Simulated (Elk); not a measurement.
# GdSiRu: parallel, opposed and spinless runs

A self-consistent run ends on one state, which hangs on the start. Several orders of GdSiRu are started in Elk and their energies compared.

Calculated with Elk 11.2.3 (patched build); PBE with U = 6.00 eV on Gd f; all-electron APW+lo, Dirac cores, scalar-relativistic bands.

Experimental background.

For GdRuSi, tetragonal CeFeSi type (earlier literature sample), “Experimental and theoretical investigations on magnetic and related properties of ErRuSi” (2014, arxiv:1411.4391) quotes earlier work: moment (saturation moment) 6.4 μB [Literature value quoted in a comparison table; measurement temperature and field not given].

This is a report of a sequence of runs, with most program output left out.

### Step 1. The starting structure

It takes space group P4/nmm (No. 129, tetragonal). The conventional cell has a = 4.173 Å, b = 4.173 Å, c = 6.586 Å, α = 90.00°, β = 90.00°, γ = 90.00°. Nearest to Gd lie 4 Ru at 2.97 Å and 6 Si at 3.10 to 3.32 Å. Nearest to Si lie 4 Ru at 2.38 Å and 6 Gd at 3.10 to 3.32 Å. Nearest to Ru lie 4 Si at 2.38 Å and 4 Ru at 2.95 Å and 4 Gd at 2.97 Å. Farther neighbours are not listed.

As a file:

```cif
data_structure
_symmetry_space_group_name_H-M 'P 1'
_symmetry_Int_Tables_number 1
_cell_length_a 4.1730
_cell_length_b 4.1730
_cell_length_c 6.5860
_cell_angle_alpha 90.000
_cell_angle_beta 90.000
_cell_angle_gamma 90.000
_cell_volume 114.69
loop_
_atom_site_label
_atom_site_type_symbol
_atom_site_fract_x
_atom_site_fract_y
_atom_site_fract_z
_atom_site_occupancy
Gd1 Gd 0.50000 0.00000 0.67900 1
Gd2 Gd 0.00000 0.50000 0.32100 1
Si3 Si 0.50000 0.00000 0.17500 1
Si4 Si 0.00000 0.50000 0.82500 1
Ru5 Ru 0.00000 0.00000 0.00000 1
Ru6 Ru 0.50000 0.50000 0.00000 1
```

### Step 2. Run 1 (ferro ++)

Parallel moments need no larger cell; this start tests for a ferromagnetic state only. A Hubbard U of customary size acts on the open shell; it was not fitted to this crystal.

The last three numbers of an atom's line are a seed field in its sphere. It points against the wanted moment and shrinks by the factor reducebf each loop.

Input file elk.in:

```
tasks
  0
  33
  73

xctype
  20

rgkmax
  7.0

nempty
  8

swidth
  0.001837

reducebf
  0.6

epsengy
  1e-05

maxscl
  100

lmaxi
  3

lmaxo
  10

lmaxapw
  10

spinpol
  .true.

sppath
  './'

avec
  7.88582711806 0.00000000000 0.00000000000
  0.00000000000 7.88582711806 0.00000000000
  0.00000000000 0.00000000000 12.44573625679

atoms
  3
  'Gd.in'
  2
  0.5000000000 0.0000000000 0.6790000000   0.000000 0.000000 -0.500000
  0.0000000000 0.5000000000 0.3210000000   0.000000 0.000000 -0.500000
  'Si.in'
  2
  0.5000000000 0.0000000000 0.1750000000   0.000000 0.000000 0.000000
  0.0000000000 0.5000000000 0.8250000000   0.000000 0.000000 0.000000
  'Ru.in'
  2
  0.0000000000 0.0000000000 0.0000000000   0.000000 0.000000 0.000000
  0.5000000000 0.5000000000 0.0000000000   0.000000 0.000000 0.000000

ngridk
  8 8 8

dft+u
  1 1
  1 3 0.220496 0.000000

plot3d
  0 0 0
  1 0 0
  0 1 0
  0 0 1
  21 21 33
```

Command:

```console
$ OMP_NUM_THREADS=16 elk
```

Run time: 22 min. Hardware: 16 threads of Arm Neoverse V1, shared host; peak memory 3.3 GiB; 4.4 h of CPU time.

Spin moment in the muffin-tin sphere by atom:

| atom | spin moment in the muffin-tin sphere (μB) |
| --- | --- |
| Gd1 | 7.27 |
| Gd2 | 7.27 |
| Si3 | -0.02 |
| Si4 | -0.02 |
| Ru5 | 0.00 |
| Ru6 | 0.00 |

Read from the output:

- density of states at the Fermi level: 3.463 states/eV/cell
- moment between the spheres: 0.7504 μB
- magnetization: 15.24 μB
- final state: ferromagnetic

After 26 cycles the largest moment stands at 7.27 μB.

### Step 3. Run 2 (antiferro +-)

Another pattern of signs weighs the neighbour shells otherwise.

Changes to elk.in since step 2:

```diff
@@ -2,4 +2,2 @@
   0
-  33
-  73
 
@@ -51,3 +49,3 @@
   0.5000000000 0.0000000000 0.6790000000   0.000000 0.000000 -0.500000
-  0.0000000000 0.5000000000 0.3210000000   0.000000 0.000000 -0.500000
+  0.0000000000 0.5000000000 0.3210000000   0.000000 0.000000 0.500000
   'Si.in'
@@ -67,8 +65 @@
   1 3 0.220496 0.000000
-
-plot3d
-  0 0 0
-  1 0 0
-  0 1 0
-  0 0 1
-  21 21 33
```

Command:

```console
$ OMP_NUM_THREADS=16 elk
```

The job ended after 21 min (16 threads; peak memory 3.3 GiB; 4.3 h of CPU time).

Spin moment in the muffin-tin sphere by atom:

| atom | spin moment in the muffin-tin sphere (μB) |
| --- | --- |
| Gd1 | 7.11 |
| Gd2 | -7.11 |
| Si3 | 0.01 |
| Si4 | -0.01 |
| Ru5 | 0.00 |
| Ru6 | 0.00 |

Numbers from this step:

```
density of states at the Fermi level : 4.699 states/eV/cell
moment between the spheres           : 0 μB
magnetization                        : 0 μB
final state                          : antiferromagnetic
```

It lies 46.1 meV a seeded atom over the first start, and its largest moment is 7.11 μB against 7.27 μB.

### Step 4. Order 3, typed as no spin polarisation

This run holds no moments, which gives a state to set the others against.

Changes to elk.in since step 3:

```diff
@@ -14,5 +14,2 @@
   0.001837
-
-reducebf
-  0.6
 
@@ -33,5 +30,2 @@
 
-spinpol
-  .true.
-
 sppath
@@ -48,4 +42,4 @@
   2
-  0.5000000000 0.0000000000 0.6790000000   0.000000 0.000000 -0.500000
-  0.0000000000 0.5000000000 0.3210000000   0.000000 0.000000 0.500000
+  0.5000000000 0.0000000000 0.6790000000   0.000000 0.000000 0.000000
+  0.0000000000 0.5000000000 0.3210000000   0.000000 0.000000 0.000000
   'Si.in'
```

Command:

```console
$ OMP_NUM_THREADS=16 elk
```

The job ended after 21 min (16 threads; peak memory 2.4 GiB).

The run stopped without converging, so none of its numbers is a property of the system.

The energy still jumps by eV from cycle to cycle: the cycles are not settling, and other mixing or another start is needed.

After 100 loops the RMS change of the potential stands at 3e-01 Ha, and it does not fall steadily.

### Step 5. Ranking

These are free energies at a smearing of 0.05 eV, so its entropy term is in the differences. They are divided by the number of seeded atoms, so that cells of unlike size compare.

Orders:

| start | final state | typed order kept | energy over the lowest (meV a seeded atom) | largest sphere moment (μB) | net moment (μB a primitive cell) | DOS at the Fermi level (states/eV a primitive cell) | mesh matched | CPU time (s) |
| --- | --- | --- | --- | --- | --- | --- | --- | --- |
| ferro ++ | ferromagnetic | yes | 0 | 7.27 | 15.24 | 3.463 | yes | 15766 |
| antiferro +- | antiferromagnetic | yes | 46.15 | 7.112 | 0 | 4.699 | yes | 15402 |

### Step 6. What came out

```
lowest state found  : ferromagnetic (typed ferro ++)
largest site moment : 7.27 μB
next state          : antiferromagnetic, 46.1 meV a seeded atom higher
```

In words: The lowest state found is ferromagnetic, reached from the start ferro ++, with moments up to 7.27 μB. The next state costs 46 meV a seeded atom. 1 start gave no converged result and is missing from the ranking; the run without spin is the one. Only 3 starts are shown; other collinear patterns, canted and longer-period orders are not. A measured saturation moment is set beside the cell's net spin moment, without the orbital part, divided by the number of magnetic atoms. The f shell is half filled, so the spin-only picture is fair.

Computed beside measured:

| quantity | measured | PBE with U = 6.00 eV on Gd f |
| --- | --- | --- |
| moment (Gd) (μB) | 6.4 | 7.62 (+19.1 %) |

Measured values from arxiv:1411.4391 (2014).

Verdict: The moment is off by +19.1 %. No cell relaxation is part of this session.

[Logs and program files are shortened in this print: banners, set-up blocks, solver, clock and traceback lines can be left out without a mark of their own.]

[Logs are printed without paths, hosts, clocks, repeated set-up lines and the standing remarks that a program may print on its own settings, such as how far it seeks lower states.]

[Hosts, paths, dates, database ids (printed as entryN), source tags and the programs' standing remarks are cut or masked in the printed files.]

[Where a cell is said to come from a database of computed structures, the database is the Materials Project.]
